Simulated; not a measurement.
Convergence study of the plane-wave cutoff for LaCuO2 (R3m, 4 atoms in the cell)

```
LaCuO2
1.0
    1.92851     1.11343     5.65017
   -1.92851     1.11343     5.65017
    0.00000    -2.22686     5.65017
La Cu O
1 1 2
Direct
  0.50295   0.50295   0.50295
  0.00000   0.00000   0.00000
  0.10640   0.10640   0.10640
  0.89360   0.89360   0.89360
```

Method of the run: PBEsol, default PAW files made with PBE (plane waves).

Base settings: basis.ecutwfc = 30.9 Ry; kpoints.mp_grid.grid = 8 8 8; hamiltonian.xc = pbesol; hamiltonian.pseudopotentials = {kind: paw} (the program's default PAW files); scf.occupations.method = fixed.

The mesh stays at the base's, so the ladder's end is converged at best in this setting alone.

The first pressure column holds the program's estimate of the finite-basis (Pulay) stress, which hides part of the cutoff error; the other is without it.

Only quantities that move along the ladder and can be compared are tabulated.

The count of work is k-points × plane waves × bands × iterations; it is no time. 

The starting cell comes from a database of computed structures (which also holds hypothetical and non-ambient phases and stackings), without a prior relaxation at this level. Its lattice was rescaled by up to half a per cent. One atom was moved a little off its site on purpose. In the base run, with a pressure of about -3 GPa the cell is away from its equilibrium volume at this level.

| basis.ecutwfc | free energy less the last step's (meV/atom) | pressure (GPa) | pressure without the Pulay estimate (GPa) | largest difference of a force vector from the last step's (eV/Å) | gap on the mesh (eV) | count of work / last |
|---|---|---|---|---|---|---|
| 10.7 Ry | 36694.69 | 4.77 | -956.61 | 1.895 | 1.824 | 0.066 |
| 12.5 Ry | 17689.06 | -0.13 | -518.91 | 2.560 | 2.237 | 0.078 |
| 14 Ry | 9720.89 | -0.05 | -317.56 | 3.106 | 2.449 | 0.10 |
| 15.4 Ry | 5548.80 | 1.69 | -201.52 | 2.258 | 2.707 | 0.12 |
| 16.9 Ry | 3007.42 | 1.42 | -124.05 | 1.001 | 2.726 | 0.12 |
| 18.4 Ry | 1574.57 | -0.28 | -74.70 | 0.301 | 2.557 | 0.14 |
| 21.7 Ry | 356.93 | -2.99 | -23.84 | 0.035 | 2.462 | 0.16 |
| 24.6 Ry | 91.06 | -2.99 | -9.36 | 0.015 | 2.428 | 0.19 |
| 27.9 Ry | 18.29 | -3.05 | -4.51 | 0.002 | 2.417 | 0.23 |
| 30.9 Ry | 4.32 | -3.02 | -3.37 | 0.000 | 2.418 | 0.27 |
| 33.8 Ry | 1.45 | -3.01 | -3.09 | 0.001 | 2.419 | 0.31 |
| 37.1 Ry | 0.87 | -3.01 | -3.02 | 0.001 | 2.419 | 0.35 |
| 41.5 Ry | 0.66 | -3.01 | -3.02 | 0.001 | 2.419 | 0.42 |
| 46.3 Ry | 0.48 | -3.01 | -3.02 | 0.000 | 2.419 | 0.49 |
| 54 Ry | 0.37 | -3.01 | -3.02 | 0.000 | 2.419 | 0.63 |
| 61.7 Ry | 0.22 | -3.02 | -3.03 | 0.000 | 2.419 | 0.76 |
| 74.2 Ry | 0.00 | -3.02 | -3.02 | 0.000 | 2.419 | 1.0 |

Coarsest basis.ecutwfc that holds the pressure within 0.2 GPa of the last step, with all finer ones: 21.7 Ry, at 0.16 of the last step's count of work; the step before is off by 2.7 GPa.

Coarsest basis.ecutwfc that holds the free energy within 5 meV/atom of the last step, with all finer ones: 30.9 Ry, at 0.27 of the last step's count of work; the step before is off by 18 meV/atom.

Coarsest basis.ecutwfc that holds the pressure without the Pulay estimate within 0.2 GPa of the last step, with all finer ones: 33.8 Ry, at 0.31 of the last step's count of work; the step before is off by 0.35 GPa.

Two neighbours can agree and both be off: 12.5 Ry and 14 Ry differ by 0.08 GPa in the pressure, yet lie about 3.0 GPa from the last step.

At the lowest cutoff the pressure without the Pulay estimate lies 954 GPa under the last step's, the usual sign of Pulay stress in an incomplete plane-wave basis.

Keys are those of the program.
